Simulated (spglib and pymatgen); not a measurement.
Simulated powder pattern, Fe Kα, λ = 1.93735 Å (kinematic, ideal powder, no thermal factors, no anomalous dispersion; the 14 strongest lines at most, above 1 %, up to 2θ = 90°):

| 2θ (°) | I/Imax (%) |
|---|---|
| 30.22 | 55 |
| 31.37 | 100 |
| 43.35 | 18 |
| 44.05 | 6.2 |
| 44.88 | 10 |
| 51.80 | 9.5 |
| 53.16 | 6.5 |
| 62.84 | 7.3 |
| 65.47 | 19 |
| 70.80 | 8.7 |
| 72.67 | 10 |
| 73.06 | 9.8 |
| 74.89 | 5.8 |
| 84.18 | 6.3 |

**Question.** Pick the candidate that matches the pattern.
A. AlVF5, Immm (No. 71), a = 3.6007 Å, b = 6.3304 Å, c = 7.7195 Å, α = β = γ = 90.00°
B. VOF2, C2/c (No. 15), a = 8.8718 Å, b = 5.4286 Å, c = 5.4373 Å, α = γ = 90.00°, β = 125.80°
C. VO2F, Cc (No. 9), a = 8.8574 Å, b = 4.9727 Å, c = 5.1725 Å, α = γ = 90.00°, β = 122.95°
D. VOF, P4₁2₁2 (No. 92), a = b = 4.6320 Å, c = 6.1265 Å, α = β = γ = 90.00°

**Answer.** C, VO2F, Cc (No. 9), a = 8.8574 Å, b = 4.9727 Å, c = 5.1725 Å, α = γ = 90.00°, β = 122.95°

Other candidates: AlVF5, DFT-relaxed, Materials Project mp-1248567; VOF, DFT-relaxed, Materials Project mp-754589; VOF2, DFT-relaxed, Materials Project mp-759163.

The structure is the DFT-relaxed one (GGA, GGA+U or r2SCAN) of Materials Project entry mp-753203. Analysis: spglib and pymatgen, 0.01 Å.
